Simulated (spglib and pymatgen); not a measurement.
Total pair distribution g(r) of the ideal crystal, all pairs weighted alike, broadened by a Gaussian of σ = 0.08 Å:

```
r (Å) | g(r)
      2.1 |  0.00
      2.2 |  0.05
      2.3 | ######## 0.91
      2.4 | ############################## 3.51
      2.5 | ######################### 2.89
      2.6 | ####### 0.83
      2.7 | ########### 1.28
      2.8 | ######### 1.10
      2.9 | ########### 1.28
      3.0 | #################### 2.30
      3.1 | ######### 1.02
      3.2 | ##### 0.60
      3.3 | ############### 1.75
      3.4 | ########### 1.25
      3.5 | ## 0.19
      3.6 |  0.01
      3.7 | ## 0.18
      3.8 | ########## 1.18
      3.9 | ############### 1.75
      4.0 | ######### 1.04
      4.1 | ###### 0.65
      4.2 | #### 0.45
      4.3 | ###### 0.75
      4.4 | ########### 1.28
      4.5 | ################# 1.94
      4.6 | #################### 2.39
      4.7 | ###### 0.75
      4.8 |  0.05
      4.9 |  0.06
      5.0 | ###### 0.65
      5.1 | ############# 1.58
      5.2 | ####### 0.81
      5.3 | ## 0.22
      5.4 | ###### 0.73
      5.5 | ######## 0.95
      5.6 | ##### 0.53
      5.7 | ####### 0.85
      5.8 | ############ 1.37
      5.9 | ############## 1.60
      6.0 | ################### 2.17
```

Task: To which candidate does the pair distribution belong?
A. Tm(FeGe)2, I4/mmm (No. 139), a = b = 3.8732 Å, c = 10.8469 Å, α = β = γ = 90.00°
B. Tm(NiGe)2, I4/mmm (No. 139), a = b = 4.0078 Å, c = 9.6687 Å, α = β = γ = 90.00°
C. Tm(AlGe)2, P-3m1 (No. 164), a = b = 4.2202 Å, c = 6.5233 Å, α = β = 90.00°, γ = 120.00°
D. Tm(GeRu)2, I4/mmm (No. 139), a = b = 4.2256 Å, c = 9.7255 Å, α = β = γ = 90.00°

Result: A, Tm(FeGe)2, I4/mmm (No. 139), a = b = 3.8732 Å, c = 10.8469 Å, α = β = γ = 90.00°

Other candidates: Tm(NiGe)2, DFT-relaxed, Materials Project mp-4195; Tm(AlGe)2, DFT-relaxed, Materials Project mp-1206602; Tm(GeRu)2, DFT-relaxed, Materials Project mp-570907.

The structure is the DFT-relaxed one (GGA, GGA+U or r2SCAN) of Materials Project entry mp-4660. (spglib and pymatgen; tolerance 0.01 Å.)
